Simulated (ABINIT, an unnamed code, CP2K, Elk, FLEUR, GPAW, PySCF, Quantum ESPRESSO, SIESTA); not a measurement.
# One structure in several programs: Ca₂Ge (Fm-3m, 3 atoms in the cell)

Self-consistent single point.

```yaml
crystal:
  lattice:
    - [0.00000, 3.66486, 3.66486]
    - [3.66486, 0.00000, 3.66486]
    - [3.66486, 3.66486, 0.00000]
  atoms:
    - { symbol: Ca, position: [0.75000, 0.75000, 0.75000] }
    - { symbol: Ca, position: [0.25000, 0.25000, 0.25000] }
    - { symbol: Ge, position: [0.00000, 0.00000, 0.00000] }
```

All programs got the same cell, k-point mesh and kind of occupations (some realise fixed ones as a very narrow smearing) (in the unnamed code's words: kpoints.mp_grid.grid = 4 4 4; scf.occupations.method = fixed); potentials, basis and cutoffs are each program's usual ones.

```tsv
code	model	pressure (GPa)	gap on the mesh (eV)	k-points	cutoff
PySCF	PBESOL, Gaussian basis gth-dzvp-molopt-sr, GTH pseudopotentials gth-pbe, FFT density fitting with multigrid	–	0.550	64	grid 110 Ha
CP2K	PBEsol, GPW, DZVP-MOLOPT-SR-GTH basis, GTH-PBE potentials (GTH_POTENTIALS)	-1.37	0.550	36	grid 500 Ry
Elk	PBEsol, all-electron FP-LAPW, Elk's shipped species files, APW+lo basis with extra local orbitals	–	0.600	8	rgkmax 8
FLEUR	PBEsol, all-electron FLAPW (FLEUR), scalar-relativistic valence	–	0.611	8	Kmax 3.8 1/bohr
SIESTA	GGA PBEsol, numerical atomic orbitals DZP, PseudoDojo PBEsol standard norm-conserving potentials (rewritten from UPF to PSML)	2.35	0.364	44	grid 300 Ry
GPAW	PBEsol, GPAW PAW datasets PBEsol (made by gpaw-setup)	-2.69	0.597	8	550 eV
ABINIT	PBEsol, norm-conserving pseudopotentials (PseudoDojo nc-sr-04 PBEsol standard)	-2.87	0.601	8	78 Ry
Quantum ESPRESSO	PBEsol, PseudoDojo standard norm-conserving (PBESOL) pseudopotentials	-2.87	0.601	8	80 Ry
unnamed code	PBEsol, default PAW files made with PBE	-2.85	0.601	8	default
```

A dash marks a value that a program does not give, or that is left out as unsure.

Gaps are read on the mesh.

The spread over the programs that give each value: pressure within 5.22 GPa; gap on the mesh within 0.247 eV.

The starting cell comes from a database of computed structures (which also holds hypothetical and non-ambient phases and stackings), without a prior relaxation at this level. Its lattice was rescaled by a random factor within 2.5 % of one.

**Question.** Why do the programs differ, and what cannot be compared?

**Answer.** Differences of this kind can come from the potentials, where these differ, and from what each basis and cutoff leave unconverged. The valence holds different numbers of electrons (PySCF 24, CP2K 24, FLEUR 34, SIESTA 34, GPAW 24, ABINIT 34, Quantum ESPRESSO 34, the unnamed code 34). The zero of total energies and Fermi levels follows the potentials and each program's conventions, so they are not compared here. PySCF, CP2K and SIESTA use small atom-centred bases, whose incompleteness enters pressures, forces and empty levels differently from a plane-wave cutoff. Elk and FLEUR treat all electrons, but the usual bases taken here (sphere radii, linearisation, local orbitals, empty states) were not tested for convergence, so the values are no reference for the others. The unnamed code's pressure is given at a fixed set of plane waves, as the other plane-wave codes print theirs. The programs reduce the same mesh by symmetry to different extents, which changes the work and not the result. In the pressure, CP2K (by 1.49) and SIESTA (by 5.21) lie more than 1 GPa from the median of the plane-wave programs. In the gap, SIESTA (by 0.237) lies more than 0.12 eV from the median of the plane-wave programs.

Keys are those of the unnamed code.
